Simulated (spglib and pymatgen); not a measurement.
Space group I4/mmm (No. 139); a = b = 4.4043 Å, c = 13.5829 Å, α = β = γ = 90.00°

```tsv
atom	site	symmetry	x	y	z
Cs	4e	4mm	0.0000	0.0000	0.3492
Ni	2a	4/mmm	0.0000	0.0000	0.0000
O	4e	4mm	0.0000	0.0000	0.1243
```

Q: Expand the sites to the full conventional cell.

A: 10 atoms, in fractional coordinates:

```json
[
 {"atom": "Cs", "x": "0.0000", "y": "0.0000", "z": "0.3492"},
 {"atom": "Cs", "x": "0.0000", "y": "0.0000", "z": "0.6508"},
 {"atom": "Cs", "x": "0.5000", "y": "0.5000", "z": "0.1508"},
 {"atom": "Cs", "x": "0.5000", "y": "0.5000", "z": "0.8492"},
 {"atom": "Ni", "x": "0.0000", "y": "0.0000", "z": "0.0000"},
 {"atom": "Ni", "x": "0.5000", "y": "0.5000", "z": "0.5000"},
 {"atom": "O", "x": "0.0000", "y": "0.0000", "z": "0.1243"},
 {"atom": "O", "x": "0.0000", "y": "0.0000", "z": "0.8757"},
 {"atom": "O", "x": "0.5000", "y": "0.5000", "z": "0.3757"},
 {"atom": "O", "x": "0.5000", "y": "0.5000", "z": "0.6243"}
]
```

Coordinates from mp-755100 of the Materials Project (computed, not measured). (spglib and pymatgen; tolerance 0.01 Å.)
